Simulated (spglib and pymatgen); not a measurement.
Space group Pnma (No. 62); a = 21.2023 Å, b = 4.0014 Å, c = 4.0353 Å, α = β = γ = 90.00°

```
atom  site  symmetry       x       y       z
----  ----  --------  ------  ------  ------
Sm      4c       .m.  0.1143  0.7500  0.2301
Ag      4c       .m.  0.2500  0.2500  0.2283
As      4c       .m.  0.1599  0.2500  0.7288
As      4c       .m.  0.4983  0.2500  0.2025
```

Q: Generate every atomic position in the conventional cell.

A: 16 atoms, in fractional coordinates:

| atom | x | y | z |
|---|---|---|---|
| Sm | 0.1143 | 0.7500 | 0.2301 |
| Sm | 0.3857 | 0.2500 | 0.7301 |
| Sm | 0.6143 | 0.7500 | 0.2699 |
| Sm | 0.8857 | 0.2500 | 0.7699 |
| Ag | 0.2500 | 0.2500 | 0.2283 |
| Ag | 0.2500 | 0.7500 | 0.7283 |
| Ag | 0.7500 | 0.2500 | 0.2717 |
| Ag | 0.7500 | 0.7500 | 0.7717 |
| As | 0.1599 | 0.2500 | 0.7288 |
| As | 0.3401 | 0.7500 | 0.2288 |
| As | 0.6599 | 0.2500 | 0.7712 |
| As | 0.8401 | 0.7500 | 0.2712 |
| As | 0.0017 | 0.7500 | 0.7025 |
| As | 0.4983 | 0.2500 | 0.2025 |
| As | 0.5017 | 0.7500 | 0.7975 |
| As | 0.9983 | 0.2500 | 0.2975 |

Structure: Materials Project mp-867175, relaxed with DFT. By spglib and pymatgen, symprec 0.01 Å.
